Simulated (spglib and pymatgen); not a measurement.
Simulated powder pattern, Cu Kα, λ = 1.54184 Å (kinematic, ideal powder, no thermal factors, no anomalous dispersion; the 14 strongest lines at most, above 1 %, up to 2θ = 90°):

| 2θ (°) | I/Imax (%) |
|---|---|
| 20.18 | 31 |
| 21.14 | 75 |
| 21.18 | 76 |
| 23.07 | 36 |
| 23.17 | 35 |
| 25.36 | 92 |
| 26.43 | 39 |
| 30.81 | 100 |
| 31.31 | 27 |
| 31.36 | 26 |
| 36.22 | 28 |
| 36.36 | 29 |
| 40.31 | 44 |
| 43.15 | 33 |

Which structure gives this pattern?
A. Y4GeS3, R-3m, hexagonal axes (No. 166), a = b = 3.9929 Å, c = 38.8787 Å, α = β = 90.00°, γ = 120.00°
B. BaGe2S5, Fd-3m, origin choice 1 (No. 227), a = b = c = 15.0920 Å, α = β = γ = 90.00°
C. BaGeS3, P2₁/c (No. 14), a = 15.5562 Å, b = 5.8041 Å, c = 13.4896 Å, α = γ = 90.00°, β = 115.43°
D. BaS4O13, C2/c (No. 15), a = 9.2854 Å, b = 11.8341 Å, c = 9.5707 Å, α = γ = 90.00°, β = 98.14°

C, BaGeS3, P2₁/c (No. 14), a = 15.5562 Å, b = 5.8041 Å, c = 13.4896 Å, α = γ = 90.00°, β = 115.43°

Other candidates: BaS4O13, DFT-relaxed, Materials Project mp-1019557; BaGe2S5, DFT-relaxed, Materials Project mp-28710; Y4GeS3, DFT-relaxed, Materials Project mp-1216063.

Structure: Materials Project mp-1195469, relaxed with DFT. Analysis: spglib and pymatgen, 0.01 Å.
